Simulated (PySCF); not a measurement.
Gas-phase reaction: 4 I2 + 2 SiCl3 = 2 SiI4 + 3 Cl2

Energies from PySCF (xtb for GFN2), thermal terms from the rigid-rotor harmonic-oscillator model, ideal gas at 1 bar. † marks an energy on the PBE0/def2-TZVP geometry and frequencies; other levels use their own. CCSD(T) freezes the core. Open shells (unrestricted): SiCl3 (multiplicity 2); the rest are closed-shell singlets. GFN2 has no spin-polarisation term. B3LYP is the form with VWN-RPA correlation. I: scalar-relativistic def2 core potential, no spin-orbit coupling. CCSD(T) isn't extrapolated to the basis-set limit. The harmonic model lacks anharmonicity and excited electronic states, which grow with temperature; levels with a mode under 35 cm⁻¹ are left out. Soft modes under 120 cm⁻¹ make the harmonic entropy rough for SiI4.

ΔH° and ΔS° at 298 K: B3LYP/def2-TZVP† 210 kJ, -182 J/K; CCSD(T)/def2-SVP† 173 kJ, -182 J/K; GFN2-xTB 51 kJ, -184 J/K; M06-2X/def2-TZVP† 151 kJ, -182 J/K.

### Question
With the heat capacities included, give log10 K (1 bar) at 500, 800, 1000, 1600, 1800 K from B3LYP/def2-TZVP†, CCSD(T)/def2-SVP†, GFN2-xTB, M06-2X/def2-TZVP†.

### Answer
```
T (K)  B3LYP/def2-TZVP†  CCSD(T)/def2-SVP†  GFN2-xTB  M06-2X/def2-TZVP†
-----  ----------------  -----------------  --------  -----------------
500               -31.4              -27.5     -14.8              -25.3
800               -23.0              -20.6     -12.7              -19.2
1000              -20.1              -18.2     -12.0              -17.1
1600              -15.8              -14.6     -10.7              -13.9
1800              -15.0              -13.9     -10.5              -13.3
```
